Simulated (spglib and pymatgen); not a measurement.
Simulated powder pattern, Fe Kα, λ = 1.93735 Å (kinematic, ideal powder, no thermal factors, no anomalous dispersion; the 14 strongest lines at most, above 1 %, up to 2θ = 90°):

```tsv
2θ (°)	I/Imax (%)
32.94	35
33.16	21
41.89	44
43.11	100
43.28	30
50.15	23
51.02	43
51.48	56
56.91	10
61.50	11
69.08	16
74.35	15
79.92	8.4
85.76	20
```

**Question.** Which structure gives this pattern?
A. DyGaPt, Pnma (No. 62), a = 6.9216 Å, b = 4.4106 Å, c = 7.5916 Å, α = β = γ = 90.00°
B. NdAl2Pt3, P6/mmm (No. 191), a = b = 5.5818 Å, c = 3.9563 Å, α = β = 90.00°, γ = 120.00°
C. NdGaPt, Pnma (No. 62), a = 7.1801 Å, b = 4.4983 Å, c = 7.7061 Å, α = β = γ = 90.00°
D. GaPPt5, P4/mmm (No. 123), a = b = 3.9176 Å, c = 6.8846 Å, α = β = γ = 90.00°

**Answer.** C, NdGaPt, Pnma (No. 62), a = 7.1801 Å, b = 4.4983 Å, c = 7.7061 Å, α = β = γ = 90.00°

Other candidates: DyGaPt, DFT-relaxed, Materials Project mp-1095583; NdAl2Pt3, DFT-relaxed, Materials Project mp-1220172; GaPPt5, DFT-relaxed, Materials Project mp-1025270.

The structure is the DFT-relaxed one (GGA, GGA+U or r2SCAN) of Materials Project entry mp-1103572. Analysis: spglib and pymatgen, 0.01 Å.
